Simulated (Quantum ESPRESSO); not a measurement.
# Electric field gradients in BeF$_{2}$ (changed cell)

```xyz
9
Lattice="4.7139 0.0000 0.0000 -2.3570 4.0824 0.0000 0.0000 0.0000 5.0791" Properties=species:S:1:pos:R:3 pbc="T T T"
Be     2.1755     0.0000     1.6930
Be    -1.0877     1.8840     3.3861
Be     1.2692     2.1984     0.0000
F      1.2798     1.1408     1.1426
F      3.0861     0.5379     2.8357
F      2.7050     2.4037     4.5287
F      0.3480     1.6787     3.9365
F     -1.0772     2.9416     2.2435
F      0.7292     3.5444     0.5504
```
The cell was made here from a computed Materials Project entry: strained by -2 % along the unique axis and by +1 % across it, atoms relaxed (PBE without dispersion, pw.x of a modified build of Quantum ESPRESSO, symmetry kept). The parent is BeF2 in P3₁21; whether this form has been observed was not checked. Stability against distortions was not tested.

Principal values are ordered |Vxx| ≤ |Vyy| ≤ |Vzz|, η = (Vxx − Vyy)/Vzz, and C_Q = eQVzz/h is given by its size. Cores are frozen. Against all-electron runs on small test molecules, this scheme's |Vzz| missed by −6 to +4 % (−29 % in KF) on F. The structure is static (0 K, no zero-point motion).

Quadrupole moments taken as inputs (sizes, barn, from the tables of PySCF and pymatgen): ⁹Be 0.0529.

Question: What do the calculations give at each independent site (field gradients by the PAW reconstruction of the field gradient on a scalar-relativistic PBE ground state (Quantum ESPRESSO, JTH datasets), 22.5 Ha, k-mesh 6×6×5 through Γ)?

Answer: 
```tsv
site	site symmetry	Vzz (a.u.)	η_Q	∣C_Q∣ (MHz)
Be (atoms 1, 2, 3)	2	under 0.02	–	under 0.25 (⁹Be)
F (atoms 4, 5, 6, 7, 8, 9)	1	1.070	0.25	–
```
